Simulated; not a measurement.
## Li4VO4F (Cc): the host for defect calculations

Aim: the runs on the perfect crystal Li4VO4F (Cc) that a defect calculation needs first.

Method: plane-wave PAW DFT, PBEsol; single point of the host's primitive cell on a dense mesh; PAW set soft_1, in the first sound run; inputs show where later runs differ.

## 1. The starting structure

The structure is monoclinic, space group Cc (No. 9). The conventional cell has a = 5.935 Å, b = 8.459 Å, c = 8.794 Å, α = 90.00°, β = 90.26°, γ = 90.00°. Li has 1 F at 1.88 Å and 3 O at 1.97 to 2.02 Å nearest. Li has 1 F at 1.86 Å and 3 O at 1.94 to 2.00 Å nearest. Li has 1 F at 1.86 Å and 3 O at 1.94 to 2.07 Å nearest. Nearest to Li lie 1 F at 1.86 Å and 3 O at 1.91 to 1.99 Å. V has 4 O at 1.71 to 1.72 Å nearest. O has 1 V at 1.72 Å and 3 Li at 1.91 to 2.00 Å nearest. Farther neighbours and most contacts between anions are not listed.

## 2. Primitive cell on a dense mesh

A dense mesh gives the host's converged energy, against which the supercell's sampling is tested.

dense/input.yaml reads:

```yaml
crystal:
  lattice:
    - [2.9674705026, -4.2296898142, 0.0115266021]
    - [2.9674705026, 4.2296898142, 0.0115266021]
    - [-0.0738356849, 0.0, 8.7933218294]
  atoms:
    - { symbol: Li, position: [0.3630416113, 0.121783173, 0.4217675346] }
    - { symbol: Li, position: [0.2475914251, 0.8893937917, 0.7467372413] }
    - { symbol: Li, position: [0.5302196236, 0.1484435528, 0.0419798152] }
    - { symbol: Li, position: [0.1484435528, 0.5302196236, 0.5419798152] }
    - { symbol: Li, position: [0.121783173, 0.3630416113, 0.9217675346] }
    - { symbol: Li, position: [0.9466776652, 0.7396708057, 0.035248113] }
    - { symbol: Li, position: [0.8893937917, 0.2475914251, 0.2467372413] }
    - { symbol: Li, position: [0.7396708057, 0.9466776652, 0.535248113] }
    - { symbol: V, position: [0.4645979533, 0.6380531651, 0.2286412273] }
    - { symbol: V, position: [0.6380531651, 0.4645979533, 0.7286412273] }
    - { symbol: O, position: [0.898363506, 0.7054423862, 0.6326672715] }
    - { symbol: O, position: [0.7640091642, 0.4167831982, 0.9027276222] }
    - { symbol: O, position: [0.5646831829, 0.3554425424, 0.2467639169] }
    - { symbol: O, position: [0.5362898129, 0.1630172642, 0.6279654429] }
    - { symbol: O, position: [0.4167831982, 0.7640091642, 0.4027276222] }
    - { symbol: O, position: [0.3554425424, 0.5646831829, 0.7467639169] }
    - { symbol: O, position: [0.7054423862, 0.898363506, 0.1326672715] }
    - { symbol: O, position: [0.1630172642, 0.5362898129, 0.1279654429] }
    - { symbol: F, position: [0.199476933, 0.0338702434, 0.933782815] }
    - { symbol: F, position: [0.0338702434, 0.199476933, 0.433782815] }
basis:
  ecutwfc: 420
  xc_grid: 2
hamiltonian:
  xc: pbesol
  pseudopotentials: { kind: paw, paw: { folder: soft_1 }, xc_functional: pbe }
kpoints:
  mp_grid: { grid: [6, 6, 3] }
scf:
  occupations: { method: fermi_dirac, width: 0.01 }
  max_iter: 80
```

The run is started by

```
dft run input.yaml --threads 4 --pin off --max-ram 7536MiB --backend cpu --events-out ev --progress --plain --runs-dir out
```

Numbers of over 12 decimals in the logs are rounded to 6 here.

The log of the run:

```text
[... repeated set-up lines and file paths are left out, and long positions are rounded to six places ...]
Engine: dft, aarch64-unknown-linux-gnu
Pseudopotentials: kind: paw
Pseudopotential: Li, paw, valence charge 3, recommended cutoff 420 eV (normal), soft_1/Li.paw
Pseudopotential: V, paw, valence charge 13, recommended cutoff 420 eV (normal), soft_1/V.paw
Pseudopotential: O, paw, valence charge 6, recommended cutoff 420 eV (normal), soft_1/O.paw
Pseudopotential: F, paw, valence charge 7, recommended cutoff 420 eV (normal), soft_1/F.paw
Functional definition: PBEsol
  exchange = pbesol_x
  correlation = pbesol_c
Crystal: 20 atoms, lattice volume = 220.746 Å³
Basis set: ecut = 420 eV, 4311 PW (Γ), exchange–correlation on 72×72×120 points (8 copies of the dense FFT grid, shifted against one another)
Bands: 76, of which v1, the nominal top of the filled ones, is band 56 counted from 1 (55 counted from 0)
Symmetry: 2 space group operations
Space group: Cc (ITA 9), of the structure as read, at distance tolerance 6.0e-5 Å
k-points: 34 of 108 (time reversal used)
Non-local potential: Li, projectors of the file, l = 0: 3, l = 1: 2, l = 2: 1
Non-local potential: V, projectors of the file, l = 0: 3, l = 1: 2, l = 2: 3, l = 3: 1
Non-local potential: O, projectors of the file, l = 0: 2, l = 1: 2, l = 2: 1
Non-local potential: F, projectors of the file, l = 0: 2, l = 1: 2, l = 2: 1
PAW form: soft (Blöchl's): semilocal exchange-correlation on the pseudo side does not see the compensation charge
PAW frozen core: V, regenerated for the run's functional, and the local potential with it (the file was generated under x = pbe(κ = 0.804, μ = 0.219515), c = pbe(β = 0.066725))
PAW frozen core: O, regenerated for the run's functional, and the local potential with it (the file was generated under x = pbe(κ = 0.804, μ = 0.219515), c = pbe(β = 0.066725))
PAW frozen core: F, regenerated for the run's functional, and the local potential with it (the file was generated under x = pbe(κ = 0.804, μ = 0.219515), c = pbe(β = 0.066725))
PAW one-centre angular grid: Li, 110 points (default); XC on 64 Gauss nodes
PAW one-centre angular grid: V, 590 points (default); XC on 64 Gauss nodes
PAW one-centre angular grid: O, 110 points (default); XC on 64 Gauss nodes
PAW one-centre angular grid: F, 110 points (default); XC on 64 Gauss nodes
Initial density: superposition of atomic densities (chi_scale 0.1, normalization cell, long waves kept (reshape's long-wave potential 0.09 eV rms))
Initial wavefunctions: pseudopotential atomic-orbital guess
Functional: x = pbesol(κ = 0.804, μ = 0.123457), c = pbesol(β = 0.046)
SCF iter   1: F=—  HF=-13519.503142 eV  |F-HF|=—  |Δ(HF+E_count)|=         —  Δρ=3.80e-1  dr2=4.71e2  ethr=3.10e-3  ⟨swp⟩=5.9  Hψ=8875  notcnv=0  defer=138
preconditioner: auto → Kerker (q_TF=auto, 2.437 Å⁻¹)  [metal: Δε(μ)=0.005 eV  Ē_g=11.948 eV  σ=0.010 eV  W_gap=0.12  n_scr=42 (ndim 8)  ℏωp=22.4 eV  f_vac=0.000  D(μ)=18.35/eV (n_scr^D=216)]
SCF iter   2: F=—  HF=-13511.490076 eV  |F-HF|=—  |Δ(HF+E_count)|=    8.01e0  Δρ=9.97e-2  dr2=2.31e1  ethr=3.10e-3  ⟨swp⟩=3.0  Hψ=5539  notcnv=0  defer=330
SCF iter   3: F=—  HF=-13508.568067 eV  |F-HF|=—  |Δ(HF+E_count)|=    2.92e0  Δρ=5.38e-2  dr2=1.01e1  ethr=3.10e-3  ⟨swp⟩=2.0  Hψ=4296  notcnv=0  defer=458
SCF iter   4: F=—  HF=-13507.131420 eV  |F-HF|=—  |Δ(HF+E_count)|=    1.44e0  Δρ=3.30e-2  dr2=4.25e0  ethr=3.10e-3  ⟨swp⟩=2.9  Hψ=4201  notcnv=0  defer=544
SCF iter   5: F=—  HF=-13506.611448 eV  |F-HF|=—  |Δ(HF+E_count)|=   5.20e-1  Δρ=2.40e-2  dr2=2.41e0  ethr=3.10e-3  ⟨swp⟩=1.0  Hψ=2992  notcnv=0  defer=544
SCF iter   6: F=—  HF=-13506.125711 eV  |F-HF|=—  |Δ(HF+E_count)|=   4.86e-1  Δρ=1.68e-2  dr2=1.05e0  ethr=2.15e-3  ⟨swp⟩=2.0  Hψ=2176  notcnv=0  defer=544
SCF iter   7: F=—  HF=-13505.890918 eV  |F-HF|=—  |Δ(HF+E_count)|=   2.35e-1  Δρ=9.67e-3  dr2=3.47e-1  ethr=9.37e-4  ⟨swp⟩=1.0  Hψ=2992  notcnv=0  defer=544
SCF iter   8: F=—  HF=-13505.796797 eV  |F-HF|=—  |Δ(HF+E_count)|=   9.41e-2  Δρ=3.78e-3  dr2=5.52e-2  ethr=3.10e-4  ⟨swp⟩=2.0  Hψ=2968  notcnv=0  defer=544
SCF iter   9: F=—  HF=-13505.781691 eV  |F-HF|=—  |Δ(HF+E_count)|=   1.51e-2  Δρ=1.09e-3  dr2=5.01e-3  ethr=4.93e-5  ⟨swp⟩=2.0  Hψ=4046  notcnv=0  defer=170
automatic band count: iteration 9 solves 65 bands in place of 76: the levels show a gap, and the empty bands left out lie too high to hold charge; the band table lists the bands solved (type scf.n_extra_bands for more)
SCF iter  10: F=—  HF=-13505.780760 eV  |F-HF|=—  |Δ(HF+E_count)|=   9.30e-4  Δρ=2.78e-4  dr2=2.57e-4  ethr=4.48e-6  ⟨swp⟩=2.0  Hψ=3196  notcnv=0  defer=170
SCF iter  11: F=—  HF=-13505.780729 eV  |F-HF|=—  |Δ(HF+E_count)|=   3.17e-5  Δρ=4.08e-5  dr2=4.76e-6  ethr=2.29e-7  ⟨swp⟩=2.0  Hψ=3221  notcnv=0  defer=170
SCF iter  12: F=—  HF=-13505.780665 eV  |F-HF|=—  |Δ(HF+E_count)|=   6.35e-5  Δρ=9.85e-6  dr2=1.94e-7  ethr=1.97e-10  ⟨swp⟩=1.3  Hψ=5747  notcnv=0
SCF iter  13: F=-13505.780665 eV  HF=-13505.780665 eV  |F-HF|=8.03e-9  |Δ(HF+E_count)|=   6.19e-8  Δρ=2.86e-6  dr2=1.94e-8  ethr=1.73e-10  ⟨swp⟩=1.0  Hψ=5881  notcnv=0
SCF 1 converged in 13 iterations: F = -13505.780665 eV  dr2 = 1.94e-8
  greatest PAW one-centre occupation: 1.000 electrons in one spin orbital (limit 2), on the V atom at site 9 (counted from 0), in its partial waves of l = 0
SCF converged after 13 iterations
Free energy (F): -13505.780665 eV
Harris-Foulkes:  -13505.780665 eV  (|F-HF|=8.03e-9)
Internal energy: -13505.780665 eV  (E = F + TS)
E sigma→0 (E₀):  -13505.780665 eV
Fermi energy:    4.121470 eV
--- Per-component energies (eV) ---
  E_band       = -1562.490896
  E_kinetic    = 2466.837880
  E_local      = -9571.759171  (includes V_loc(G=0)·N_el)
  E_nonlocal   = 602.103358
  E_hartree    = 3645.104224
  E_xc         = -1020.098836
  E_vxc        = -1307.936120  (∫ρ·V_xc dr)
  E_paw        = -4027.323567  (= ΣΔE_a)
  E_vpaw       = -1041.955193  (= ΣTr[D̂ρ^β])
  E_aug_tail   = 0.011994  (compensation charges beyond the density's cutoff)
  E_ewald      = -5601.323094
  E_core_change = 0.666547  (= ΣΔE_core)
  E_smearing   = -0.000000  (= −TS)
  E_closure    = 0.000000  (closes the sum)
  Σ components = -13505.780665   (vs F -13505.780665, Δ=0.00e0)
```

Wall time 30 s (4 threads of Arm Neoverse N1, shared host); peak memory 0.85 GiB.

## 3. Self-consistent run

This step: plane-wave PAW DFT, PBEsol; single point of the defect-free supercell, a test of its k-points; PAW set soft_1.

System of this step: Li4VO4F (Cc). The cell holds 80 atoms: 32 Li, 8 V, 32 O and 8 F. Its edges and angles: a = 12.202 Å, b = 10.587 Å, c = 10.334 Å, α = 71.3°, β = 55.6°, γ = 53.4°.

pristine.sampling/input.yaml reads:

```yaml
crystal:
  lattice:
    - [-0.0738356849, 8.4593796284, 8.7933218294]
    - [5.8611053204, 0.0, 8.8163750336]
    - [5.9349410053, 8.4593796284, 0.0230532042]
  atoms:
    - { symbol: Li, position: [0.0293629617, 0.3924045729, 0.3500078192] }
    - { symbol: Li, position: [0.0293629617, 0.3924045729, 0.8500078192] }
    - { symbol: Li, position: [0.5293629617, 0.8924045729, 0.3500078192] }
    - { symbol: Li, position: [0.5293629617, 0.8924045729, 0.8500078192] }
    - { symbol: Li, position: [0.2495729081, 0.4971643332, 0.0713282752] }
    - { symbol: Li, position: [0.2495729081, 0.4971643332, 0.5713282752] }
    - { symbol: Li, position: [0.7495729081, -0.0028356668, 0.0713282752] }
    - { symbol: Li, position: [0.7495729081, -0.0028356668, 0.5713282752] }
    - { symbol: Li, position: [0.2558800958, 0.7860997194, 0.0532318688] }
    - { symbol: Li, position: [0.2558800958, 0.7860997194, 0.5532318688] }
    - { symbol: Li, position: [0.7558800958, 0.2860997194, 0.0532318688] }
    - { symbol: Li, position: [0.7558800958, 0.2860997194, 0.5532318688] }
    - { symbol: Li, position: [0.1967681312, 0.345211684, 0.4941199042] }
    - { symbol: Li, position: [0.1967681312, 0.345211684, 0.9941199042] }
    - { symbol: Li, position: [0.6967681312, 0.845211684, 0.4941199042] }
    - { symbol: Li, position: [0.6967681312, 0.845211684, 0.9941199042] }
    - { symbol: Li, position: [0.3999921808, 0.5217753538, 0.2206370383] }
    - { symbol: Li, position: [0.3999921808, 0.5217753538, 0.7206370383] }
    - { symbol: Li, position: [0.8999921808, 0.0217753538, 0.2206370383] }
    - { symbol: Li, position: [0.8999921808, 0.0217753538, 0.7206370383] }
    - { symbol: Li, position: [0.0442852239, 0.9909628891, 0.3522113463] }
    - { symbol: Li, position: [0.0442852239, 0.9909628891, 0.8522113463] }
    - { symbol: Li, position: [0.5442852239, 0.4909628891, 0.3522113463] }
    - { symbol: Li, position: [0.5442852239, 0.4909628891, 0.8522113463] }
    - { symbol: Li, position: [0.1786717248, 0.0680655165, 0.0004270919] }
    - { symbol: Li, position: [0.1786717248, 0.0680655165, 0.5004270919] }
    - { symbol: Li, position: [0.6786717248, 0.5680655165, 0.0004270919] }
    - { symbol: Li, position: [0.6786717248, 0.5680655165, 0.5004270919] }
    - { symbol: Li, position: [0.3977886537, 0.1374594594, 0.2057147761] }
    - { symbol: Li, position: [0.3977886537, 0.1374594594, 0.7057147761] }
    - { symbol: Li, position: [0.8977886537, 0.6374594594, 0.2057147761] }
    - { symbol: Li, position: [0.8977886537, 0.6374594594, 0.7057147761] }
    - { symbol: V, position: [0.382021637, 0.8466195903, 0.2047059689] }
    - { symbol: V, position: [0.382021637, 0.8466195903, 0.7047059689] }
    - { symbol: V, position: [0.882021637, 0.3466195903, 0.2047059689] }
    - { symbol: V, position: [0.882021637, 0.3466195903, 0.7047059689] }
    - { symbol: V, position: [0.0452940311, 0.6833471962, 0.367978363] }
    - { symbol: V, position: [0.0452940311, 0.6833471962, 0.867978363] }
    - { symbol: V, position: [0.5452940311, 0.1833471962, 0.367978363] }
    - { symbol: V, position: [0.5452940311, 0.1833471962, 0.867978363] }
    - { symbol: O, position: [0.3671518827, 0.2655153887, 0.0363875573] }
    - { symbol: O, position: [0.3671518827, 0.2655153887, 0.5363875573] }
    - { symbol: O, position: [0.8671518827, 0.7655153887, 0.0363875573] }
    - { symbol: O, position: [0.8671518827, 0.7655153887, 0.5363875573] }
    - { symbol: O, position: [0.069359229, 0.8333683932, 0.257027788] }
    - { symbol: O, position: [0.069359229, 0.8333683932, 0.757027788] }
    - { symbol: O, position: [0.569359229, 0.3333683932, 0.257027788] }
    - { symbol: O, position: [0.569359229, 0.3333683932, 0.757027788] }
    - { symbol: O, position: [0.341040367, 0.9057235499, 0.0543393127] }
    - { symbol: O, position: [0.341040367, 0.9057235499, 0.5543393127] }
    - { symbol: O, position: [0.841040367, 0.4057235499, 0.0543393127] }
    - { symbol: O, position: [0.841040367, 0.4057235499, 0.5543393127] }
    - { symbol: O, position: [0.045837815, 0.5821276279, 0.2675259107] }
    - { symbol: O, position: [0.045837815, 0.5821276279, 0.7675259107] }
    - { symbol: O, position: [0.545837815, 0.0821276279, 0.2675259107] }
    - { symbol: O, position: [0.545837815, 0.0821276279, 0.7675259107] }
    - { symbol: O, position: [0.492972212, 0.9097554102, 0.180640771] }
    - { symbol: O, position: [0.492972212, 0.9097554102, 0.680640771] }
    - { symbol: O, position: [0.992972212, 0.4097554102, 0.180640771] }
    - { symbol: O, position: [0.992972212, 0.4097554102, 0.680640771] }
    - { symbol: O, position: [0.1956606873, 0.5511032296, 0.408959633] }
    - { symbol: O, position: [0.1956606873, 0.5511032296, 0.908959633] }
    - { symbol: O, position: [0.6956606873, 0.0511032296, 0.408959633] }
    - { symbol: O, position: [0.6956606873, 0.0511032296, 0.908959633] }
    - { symbol: O, position: [0.2136124427, 0.9190548288, 0.3828481173] }
    - { symbol: O, position: [0.2136124427, 0.9190548288, 0.8828481173] }
    - { symbol: O, position: [0.7136124427, 0.4190548288, 0.3828481173] }
    - { symbol: O, position: [0.7136124427, 0.4190548288, 0.8828481173] }
    - { symbol: O, position: [0.4824740893, 0.6454913536, 0.204162185] }
    - { symbol: O, position: [0.4824740893, 0.6454913536, 0.704162185] }
    - { symbol: O, position: [0.9824740893, 0.1454913536, 0.204162185] }
    - { symbol: O, position: [0.9824740893, 0.1454913536, 0.704162185] }
    - { symbol: F, position: [0.367152941, 0.566629874, 0.0500437142] }
    - { symbol: F, position: [0.367152941, 0.566629874, 0.5500437142] }
    - { symbol: F, position: [0.867152941, 0.066629874, 0.0500437142] }
    - { symbol: F, position: [0.867152941, 0.066629874, 0.5500437142] }
    - { symbol: F, position: [0.1999562858, 0.2338265292, 0.382847059] }
    - { symbol: F, position: [0.1999562858, 0.2338265292, 0.882847059] }
    - { symbol: F, position: [0.6999562858, 0.7338265292, 0.382847059] }
    - { symbol: F, position: [0.6999562858, 0.7338265292, 0.882847059] }
basis:
  ecutwfc: 420
  xc_grid: 2
hamiltonian:
  xc: pbesol
  pseudopotentials: { kind: paw, paw: { folder: soft_1 }, xc_functional: pbe }
kpoints:
  mp_grid: { grid: [1, 1, 1], shift: [0.25, 0.25, 0.25] }
scf:
  occupations: { method: fermi_dirac, width: 0.01 }
  max_iter: 80
```

The log of the run:

```text
[...]
Crystal: 80 atoms, lattice volume = 882.982 Å³
Basis set: ecut = 420 eV, 17297 PW (Γ), exchange–correlation on 180×144×144 points (8 copies of the dense FFT grid, shifted against one another)
Bands: 304, of which v1, the nominal top of the filled ones, is band 224 counted from 1 (223 counted from 0)
Symmetry: 4 space group operations
k-points: 1
[...]
SCF iter   1: F=—  HF=-54077.973058 eV  |F-HF|=—  |Δ(HF+E_count)|=         —  Δρ=3.80e-1  dr2=1.89e3  ethr=3.10e-3  ⟨swp⟩=5.0  Hψ=1017  notcnv=0  defer=28
[...]
SCF iter  13: F=-54023.106973 eV  HF=-54023.106973 eV  |F-HF|=9.65e-8  |Δ(HF+E_count)|=   1.33e-8  Δρ=2.84e-6  dr2=1.29e-7  ethr=1.97e-10  ⟨swp⟩=3.0  Hψ=541  notcnv=0
SCF 1 converged in 13 iterations: F = -54023.106973 eV  dr2 = 1.29e-7
[...]
SCF converged after 13 iterations
Free energy (F): -54023.106973 eV
[...]
Internal energy: -54023.106973 eV  (E = F + TS)
E sigma→0 (E₀):  -54023.106973 eV
Fermi energy:    4.126181 eV
[...]
```

Wall time 30 s (4 threads); peak memory 1.7 GiB; 1.9 min of CPU time.

Numbers from this step:

```yaml
energy_over_dense_mesh: 1.96e-4 eV/atom
```

(Part 1 of 3 ends here.)

[Logs are printed without paths, hosts, clocks, repeated set-up lines and the standing remarks that a program may print on its own settings, such as how far it seeks lower states.]

[Hosts, paths, dates, database ids (printed as entryN), source tags and the programs' standing remarks are cut or masked in the printed files.]

[Runs of the host that timed out are not shown.]

[For some hosts the program warned that the k-mesh of the response run may be too coarse for force constants and the static dielectric constant; such warnings are not always shown.]
